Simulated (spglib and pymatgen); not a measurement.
Space group Fm-3m (No. 225); a = 8.405 Å, b = 8.405 Å, c = 8.405 Å, α = 90.00°, β = 90.00°, γ = 90.00°

| atom | site | symmetry | x | y | z |
|---|---|---|---|---|---|
| K | 8c | -43m | 0.2500 | 0.2500 | 0.2500 |
| Na | 4b | m-3m | 0.5000 | 0.5000 | 0.5000 |
| Ga | 4a | m-3m | 0.0000 | 0.0000 | 0.0000 |
| F | 24e | 4m.m | 0.0000 | 0.0000 | 0.2293 |

### Question
Expand the sites to the full conventional cell.

### Answer
40 atoms, in fractional coordinates:

| atom | x | y | z |
|---|---|---|---|
| K | 0.2500 | 0.2500 | 0.2500 |
| K | 0.2500 | 0.2500 | 0.7500 |
| K | 0.2500 | 0.7500 | 0.2500 |
| K | 0.2500 | 0.7500 | 0.7500 |
| K | 0.7500 | 0.2500 | 0.2500 |
| K | 0.7500 | 0.2500 | 0.7500 |
| K | 0.7500 | 0.7500 | 0.2500 |
| K | 0.7500 | 0.7500 | 0.7500 |
| Na | 0.0000 | 0.0000 | 0.5000 |
| Na | 0.0000 | 0.5000 | 0.0000 |
| Na | 0.5000 | 0.0000 | 0.0000 |
| Na | 0.5000 | 0.5000 | 0.5000 |
| Ga | 0.0000 | 0.0000 | 0.0000 |
| Ga | 0.0000 | 0.5000 | 0.5000 |
| Ga | 0.5000 | 0.0000 | 0.5000 |
| Ga | 0.5000 | 0.5000 | 0.0000 |
| F | 0.0000 | 0.0000 | 0.2293 |
| F | 0.0000 | 0.0000 | 0.7707 |
| F | 0.0000 | 0.2293 | 0.0000 |
| F | 0.0000 | 0.2707 | 0.5000 |
| F | 0.0000 | 0.5000 | 0.2707 |
| F | 0.0000 | 0.5000 | 0.7293 |
| F | 0.0000 | 0.7293 | 0.5000 |
| F | 0.0000 | 0.7707 | 0.0000 |
| F | 0.2293 | 0.0000 | 0.0000 |
| F | 0.2293 | 0.5000 | 0.5000 |
| F | 0.2707 | 0.0000 | 0.5000 |
| F | 0.2707 | 0.5000 | 0.0000 |
| F | 0.5000 | 0.0000 | 0.2707 |
| F | 0.5000 | 0.0000 | 0.7293 |
| F | 0.5000 | 0.2293 | 0.5000 |
| F | 0.5000 | 0.2707 | 0.0000 |
| F | 0.5000 | 0.5000 | 0.2293 |
| F | 0.5000 | 0.5000 | 0.7707 |
| F | 0.5000 | 0.7293 | 0.0000 |
| F | 0.5000 | 0.7707 | 0.5000 |
| F | 0.7293 | 0.0000 | 0.5000 |
| F | 0.7293 | 0.5000 | 0.0000 |
| F | 0.7707 | 0.0000 | 0.0000 |
| F | 0.7707 | 0.5000 | 0.5000 |

The structure is the DFT-relaxed one (GGA, GGA+U or r2SCAN) of Materials Project entry mp-1111106. By spglib and pymatgen, symprec 0.01 Å.
